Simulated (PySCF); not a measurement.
Gas-phase reaction: 2 F₂ + C₂H₄ = 2 CH₂F₂

Method: PySCF energies plus ideal-gas RRHO corrections (1 bar). The comparison is the NASA 1993 polynomial table, which mixes measured and estimated data. † marks an energy on the PBE0/def2-TZVP geometry and frequencies; other levels use their own. CCSD(T) freezes the core. 6-31G* has spherical d functions here. All species are closed-shell singlets. B3LYP is the form with VWN-RPA correlation. CCSD(T) isn't extrapolated to the basis-set limit; its ΔH°(298 K) is -950.6 kJ in def2-SVP and -956.1 kJ in def2-TZVPP. The harmonic model lacks anharmonicity and excited electronic states, which grow with temperature; levels with a mode under 35 cm⁻¹ are left out. The table's entry may be an old estimate for CH₂F₂ (not checked at source).

ΔH° and ΔS° at 298 K: table -958 kJ, -132 J/K; B3LYP/def2-TZVP† -950 kJ, -130 J/K; CCSD(T)/def2-SVP† -951 kJ, -130 J/K; HF/6-31G* -1051 kJ, -130 J/K.

Question: With the heat capacities included, give log10 K at 600, 1200, 1400, 1800, 2500 K for each.

Answer: 
```
T (K)  table  B3LYP/def2-TZVP†  CCSD(T)/def2-SVP†  HF/6-31G*
-----  -----  ----------------  -----------------  ---------
600     76.4              75.7               75.8       84.6
1200    34.4              34.2               34.3       38.6
1400    28.4              28.3               28.3       32.0
1800    20.4              20.4               20.4       23.3
2500    12.6              12.7               12.7       14.7
```
Ten kJ in ΔG° is worth 0.87 decades in K at 600 K and 0.21 at 2500 K. Holding ΔH° and ΔS° at their 298 K values would give 13.1 (table), 13.1 (B3LYP/def2-TZVP†), 13.1 (CCSD(T)/def2-SVP†) at 2500 K.
